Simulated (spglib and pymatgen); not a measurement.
## TeAs structure problem

Input:

```xyz
2
Lattice="0.0000 2.9677 2.9677 2.9677 0.0000 2.9677 2.9677 2.9677 0.0000" Properties=species:S:1:pos:R:3 pbc="T T T"
Te     2.9677     2.9677     2.9677
As     0.0000     0.0000     0.0000
```

### Question
Find the space group, the conventional cell and the occupied Wyckoff positions.

### Answer
Cubic, point group m-3m, Pearson symbol cF8, rock salt structure; the primitive cell holds 2 atoms. Sites, in one of the equivalent choices of origin:

Space group Fm-3m (No. 225); a = b = c = 5.9353 Å, α = β = γ = 90.00°

```json
[
 {"atom": "Te", "site": "4b", "symmetry": "m-3m", "x": "0.5000", "y": "0.5000", "z": "0.5000"},
 {"atom": "As", "site": "4a", "symmetry": "m-3m", "x": "0.0000", "y": "0.0000", "z": "0.0000"}
]
```

Coordinates from mp-10051 of the Materials Project (computed, not measured). (spglib and pymatgen; tolerance 0.01 Å.)
